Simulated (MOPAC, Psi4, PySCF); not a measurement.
Dimer F2 ··· Br- (SMILES FF and [Br-]) (charge -1) at R = 5.59 Å between the centres of mass, closest contact 5.35 Å (lowest of the rigid-body minima from ten starts at GFN2-xTB). Geometry in Å and degrees:

```
F
F 1 1.3965
Br 1 5.3537 2 106.46
```

- SAPT0/jun-cc-pVDZ, frozen core (Psi4)
- wB97M-V/def2-TZVPD, counterpoise-corrected (Psi4)
- HF/aug-cc-pVTZ, counterpoise-corrected (Psi4)
- MP2/aug-cc-pVTZ = DF-MP2/aug-cc-pVTZ, frozen core, counterpoise-corrected in Psi4 1.11
- SCS-MP2/aug-cc-pVTZ = DF-SCS-MP2/aug-cc-pVTZ, frozen core, counterpoise-corrected run with Psi4
- PM3, restricted, heats of formation (MOPAC)
- PM7, restricted, heats of formation (MOPAC)
- RKS-B3LYP/6-31G* = restricted B3LYP/6-31G*, spherical d, no counterpoise correction (PySCF)

### Question
What interaction energy does each level give?

### Answer

```csv
method,E_int / kJ/mol
RKS-B3LYP/6-31G*,-5.00
wB97M-V/def2-TZVPD,-0.79
PM7,-0.59
MP2/aug-cc-pVTZ,-0.54
SCS-MP2/aug-cc-pVTZ,-0.47
HF/aug-cc-pVTZ,-0.35
SAPT0/jun-cc-pVDZ,-0.30
PM3,-0.20
```
